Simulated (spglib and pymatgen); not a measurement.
## Pr$_{3}$CBr$_{3}$: a form to analyse

An unreduced description of a crystal follows.

```
Pr3CBr3
1.0
   16.64576     7.46924     5.58928
   11.22473     2.32479    -1.00238
   -7.39228     5.73999    -3.42193
Br C Pr
12 4 12
Cartesian
  9.22984   7.99873  -1.09023
 14.97713  11.28396   2.08229
 21.37876   8.94035   3.66826
  6.91247   4.77964  -1.48383
  0.45134   6.84096  -3.01045
  4.64533   3.29569   1.32892
 18.14223   9.15027   0.93462
  6.29431   8.13516  -3.38435
  3.88927   6.74066  -0.52800
  6.10194   9.98815   0.13943
  1.53870   3.58261  -1.15183
 20.39210  12.25351   1.68405
 12.56706   7.84362   1.51781
 15.77039   7.69473   4.02120
 11.67711  11.29481  -0.44375
 10.25369   4.54131   0.97597
 13.15500   7.21739   4.03384
  3.00486   9.56301   0.10976
 12.16234   8.73139  -0.95531
 12.79860   5.29199   0.80798
  3.28374   7.83352  -3.39375
  9.92703   4.99806  -1.62267
 18.39335   8.01439   3.72770
 10.02216   7.09294   1.68579
  9.05414  10.97515  -0.15024
 15.18245   8.32096   1.50518
 12.08183  10.40704   2.02936
  7.70121   3.94832   1.42483
```

Reduce this cell to its standard setting and name the space group.

Cubic, point group 432, Pearson symbol cI56; the primitive cell holds 28 atoms. Sites, in one of the equivalent choices of origin:

Space group I4₁32 (No. 214); a = 11.5067 Å, b = 11.5067 Å, c = 11.5067 Å, α = 90.00°, β = 90.00°, γ = 90.00°

```
atom  site  symmetry       x       y       z
----  ----  --------  ------  ------  ------
Pr     24g       ..2  0.1052  0.3552  0.1250
C       8a       .32  0.1250  0.1250  0.1250
Br     24h       ..2  0.1146  0.1354  0.6250
```

Structure: Materials Project mp-1209799, relaxed with DFT. (spglib and pymatgen; tolerance 0.01 Å.)
